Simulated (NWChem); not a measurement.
System: CH2FNOSi; SMILES F[Si@H]1N=CO1

```xyz
7

F      0.0082     1.7986    -0.4723
Si    -0.0583     0.4560     0.4033
N     -1.1092    -0.8490    -0.1392
C      0.0060    -1.4588    -0.3239
O      1.1304    -0.7183    -0.0693
H     -0.0160     0.8392     1.8262
H      0.1649    -2.5000    -0.6448
```
Atoms are numbered in this order, from 1.

Computed with NWChem. Structure relaxed at the PBE0/def2-SVP level. Lowest singlet excitation in solution, TDDFT at PBE0/def2-SVP with SMD, three treatments of the solvent's response.

Q: Predict the results for solvent toluene. Quantities: ground-state reaction field (eV); corrected reaction field (eV); vertical excitation model (eV).

A: 
| Item | Value |
|---|---|
| ground-state reaction field (eV) | 5.58 |
| corrected reaction field (eV) | 5.52 |
| vertical excitation model (eV) | 5.47 |
